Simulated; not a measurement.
Molecule: C4H7O2 (charge +1, singlet). It need not be the lowest isomer of its formula. 
Geometry from a B3LYP-D3(BJ)/def2-TZVP optimisation:
SMILES: CC(C(=O)C)=[OH+]
```xyz
13

C      1.9660    -0.0495     0.0235
C      0.5791    -0.3813    -0.2387
O      0.3208    -1.4100    -0.9351
C     -0.5724     0.5019     0.3197
O     -0.2220     1.4481     0.9634
C     -1.9796     0.0993     0.0095
H      2.1483     0.9765    -0.3228
H      2.6548    -0.7561    -0.4299
H      2.1070     0.0166     1.1104
H     -2.1617     0.0945    -1.0709
H     -2.2043    -0.8961     0.4082
H     -2.6582     0.8141     0.4687
H     -0.6346    -1.5766    -1.0742
```
Charge +1, spin multiplicity 1.

Total electronic energies in hartree. Cores are frozen in the correlated levels unless marked. No spin-orbit coupling. No relativistic terms. CBS(X,Y): correlation extrapolated as X^-3; Hartree-Fock from the larger set.

The Hartree-Fock reference is unstable (checked in the largest basis), which strains HF and MP2. 

| level | program | energy (Eh) |
|---|---|---|
| revPBE-D3(BJ)/def2-TZVPD | unnamed code + dftd3 | [?] |
| B2GP-PLYP-D4/def2-TZVPD | unnamed code + dftd4 | -306.60086 |
| B2PLYP-D3(BJ)/def2-TZVPD | unnamed code + dftd3 | [?] |
| RPA@PBE/cc-pVTZ | unnamed code | [?] |
| MP2/6-31G | unnamed code | -305.43389 |
| MP2/cc-pVDZ | unnamed code | -305.91191 |
| CCSD/cc-pVDZ | unnamed code | -305.96039 |
| CCSD/CBS(cc-pVTZ,cc-pVQZ) | unnamed code | -306.3787 |
| CCSD(T)/CBS(cc-pVTZ,cc-pVQZ) | unnamed code | -306.4362 |

Task: What belongs in the gaps?

Result: 
- revPBE-D3(BJ)/def2-TZVPD, energy (Eh): -306.84095
- B2PLYP-D3(BJ)/def2-TZVPD, energy (Eh): -306.66553
- RPA@PBE/cc-pVTZ, energy (Eh): -306.80753
